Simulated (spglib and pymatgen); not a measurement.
Space group P4/mbm (No. 127); a = b = 6.6117 Å, c = 5.9317 Å, α = β = γ = 90.00°

```json
[
 {"atom": "Ba", "site": "2a", "symmetry": "4/m..", "x": "0.0000", "y": "0.0000", "z": "0.0000"},
 {"atom": "Tb", "site": "4h", "symmetry": "m.2m", "x": "0.1740", "y": "0.3260", "z": "0.5000"},
 {"atom": "Pd", "site": "2d", "symmetry": "m.mm", "x": "0.0000", "y": "0.5000", "z": "0.0000"},
 {"atom": "O", "site": "2b", "symmetry": "4/m..", "x": "0.5000", "y": "0.5000", "z": "0.5000"},
 {"atom": "O", "site": "8k", "symmetry": "..m", "x": "0.3595", "y": "0.1405", "z": "0.2592"}
]
```

Problem. What layers does a cut along (100) meet, and what is the surface unit cell?

Solution. Surface mesh 5.932 Å × 6.612 Å, angle 90.0°, area 39.22 Å². The stacking repeats (up to a lateral shift) every 6.612 Å. Layers (atoms within 0.1 Å grouped), per mesh:

```json
[
 {"layer": "1", "height (Å)": "0.00", "atoms": "Tb", "formal charge": "+3", "gap to next (Å)": "0.22"},
 {"layer": "2", "height (Å)": "0.22", "atoms": "O2", "formal charge": "-4", "gap to next (Å)": "0.93"},
 {"layer": "3", "height (Å)": "1.15", "atoms": "Ba O Pd", "formal charge": "+2", "gap to next (Å)": "0.93"},
 {"layer": "4", "height (Å)": "2.08", "atoms": "O2", "formal charge": "-4", "gap to next (Å)": "0.22"},
 {"layer": "5", "height (Å)": "2.30", "atoms": "Tb", "formal charge": "+3", "gap to next (Å)": "1.00"},
 {"layer": "6", "height (Å)": "3.31", "atoms": "Tb", "formal charge": "+3", "gap to next (Å)": "0.22"},
 {"layer": "7", "height (Å)": "3.53", "atoms": "O2", "formal charge": "-4", "gap to next (Å)": "0.93"},
 {"layer": "8", "height (Å)": "4.46", "atoms": "Ba O Pd", "formal charge": "+2", "gap to next (Å)": "0.93"},
 {"layer": "9", "height (Å)": "5.39", "atoms": "O2", "formal charge": "-4", "gap to next (Å)": "0.22"},
 {"layer": "10", "height (Å)": "5.61", "atoms": "Tb", "formal charge": "+3", "gap to next (Å)": "1.00"}
]
```

With formal charges Ba +2, Tb +3, Pd +2, O -2: the layers are charged, but a repeat unit that starts at layer 6 has no dipole, Tasker type II (non-polar for that cut).

The structure is the DFT-relaxed one (GGA, GGA+U or r2SCAN) of Materials Project entry mp-9760. By spglib and pymatgen, symprec 0.01 Å.
